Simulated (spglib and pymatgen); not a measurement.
YTm3: hexagonal, a = 7.1908 Å, b = 7.1908 Å, c = 5.5309 Å, α = 90.00°, β = 90.00°, γ = 120.00°.

Compute d for (0 2 -1) and (122) and their interplanar angle.

d(0 2 -1) = 2.713 Å, d(122) = 1.792 Å, angle between normals 72.0°; both lie in the zone [6 -1 -2].

Give the spacings of the planes (-2 1 1) and (1 3 -1) and the angle between them.

d(-2 1 1) = 3.014 Å, d(1 3 -1) = 1.649 Å, angle between normals 110.8°; both lie in the zone [-4 -1 -7].

Give the spacings of the planes (110) and (-2 3 2) and the angle between them.

d(110) = 3.595 Å, d(-2 3 2) = 1.792 Å, angle between normals 75.6°; both lie in the zone [2 -2 5].

The structure is the DFT-relaxed one (GGA, GGA+U or r2SCAN) of Materials Project entry mp-1187880. By spglib and pymatgen, symprec 0.01 Å.
